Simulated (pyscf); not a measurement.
Optimised with ωB97X-D3(BJ)/def2-SVP in PySCF. MP2 and CC: frozen core, UHF for open shells. ΔMP2 is the change of the MP2 total energy from the triple- to the quadruple-zeta basis.

SMILES: [CH]C
```xyz
6

C      0.7242    -0.3084     1.3979
C      0.9508    -0.0397    -0.0164
H     -0.0948    -1.0685     1.4340
H      0.1599    -0.2204    -0.7680
H      1.6596    -0.9155    -0.0785
H      1.5604     0.8466    -0.2527
```

What is the homolytic dissociation enthalpy (298 K, CCSD(T)/def2-TZVPP + ΔMP2(QZVPP)) of the C–H bond of :HC–CH₃ (SMILES [CH]C) [singlet], to •HC=CH₂ + H•?

C–H to •HC=CH₂ + H•: 36.5 kcal/mol. The radicals are drawn with the spin at the cut bond; how far it spreads was not checked. :HC–CH₃ [singlet] lies 74.6 kcal/mol over its isomer H₂C=CH₂, and others may lie lower still (electronic energy, ωB97M-D3(BJ)). Other isomers of •HC=CH₂ were not searched in full and may lie lower. A restricted singlet here is unstable towards spin polarisation, as is usual where a triplet lies low; its energy is less safe. The CCSD(T) − MP2 part came from the unnamed code, without density fitting, on the same reference. A UHF reference is spin-contaminated (<S²> up to 0.96), which harms MP2 most.
